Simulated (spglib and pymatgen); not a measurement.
```cif
data_Cs6I2O2
_chemical_formula_sum 'Cs6 I2 O2'
_space_group_name_H-M_alt 'P63/mmc'
_space_group_IT_number 194
_space_group_name_Hall '-P 6c 2c'
_cell_length_a 8.11543
_cell_length_b 8.11543
_cell_length_c 7.20733
_cell_angle_alpha 90.000
_cell_angle_beta 90.000
_cell_angle_gamma 120.000
loop_
_atom_site_label
_atom_site_type_symbol
_atom_site_symmetry_multiplicity
_atom_site_Wyckoff_symbol
_atom_site_fract_x
_atom_site_fract_y
_atom_site_fract_z
_atom_site_occupancy
Cs1 Cs 6 h 0.15542 0.31084 0.25000 1
I1 I 2 d 0.66667 0.33333 0.25000 1
O1 O 2 a 0.00000 0.00000 0.00000 1
```

**Question.** Which lines does a powder of this crystal give with neutron radiation (λ = 1.5401 Å)?

**Answer.** Simulated powder pattern, neutron, λ = 1.5401 Å (kinematic, ideal powder, no thermal factors, coherent scattering alone; the 30 strongest lines at most, above 1 %, up to 2θ = 90°):

| 2θ (°) | I/Imax (%) | hkl |
|---|---|---|
| 12.58 | 37 | (1 0 -1 0) |
| 21.88 | 8.4 | (1 1 -2 0) |
| 24.68 | 16 | (0002) |
| 28.22 | 100 | (2 0 -2 1) |
| 33.21 | 7.1 | (1 1 -2 2) |
| 35.65 | 51 | (2 0 -2 2) |
| 42.22 | 20 | (2 1 -3 2) |
| 44.61 | 45 | (2 2 -4 0) |
| 45.69 | 41 | (2 0 -2 3) |
| 50.60 | 13 | (0004) |
| 51.64 | 22 | (2 2 -4 2) |
| 53.63 | 29 | (4 0 -4 1) |
| 57.06 | 10 | (3 2 -5 0) |
| 58.36 | 21 | (4 0 -4 2) |
| 65.77 | 21 | (4 0 -4 3) |
| 69.72 | 44 | (2 2 -4 4) |
| 70.54 | 21 | (2 0 -2 5) |
| 72.03 | 8.4 | (5 0 -5 2) |
| 72.25 | 34 | (4 2 -6 1) |
| 76.33 | 27 | (4 2 -6 2) |
| 79.72 | 13 | (3 2 -5 4) |
| 80.54 | 8.9 | (5 1 -6 2) |
| 82.20 | 16 | (6 0 -6 0) |
| 82.98 | 29 | (4 2 -6 3) |
| 85.29 | 14 | (2 0 -2 6) |
| 87.42 | 15 | (4 0 -4 5) |
| 87.46 | 8.3 | (6 0 -6 2) |
| 87.66 | 7.0 | (5 2 -7 1) |
| 88.84 | 14 | (4 3 -7 2) |
| 89.43 | 6.8 | (2 1 -3 6) |

The structure is the DFT-relaxed one (GGA, GGA+U or r2SCAN) of Materials Project entry mp-1206444. Worked out with spglib and pymatgen to 0.01 Å.
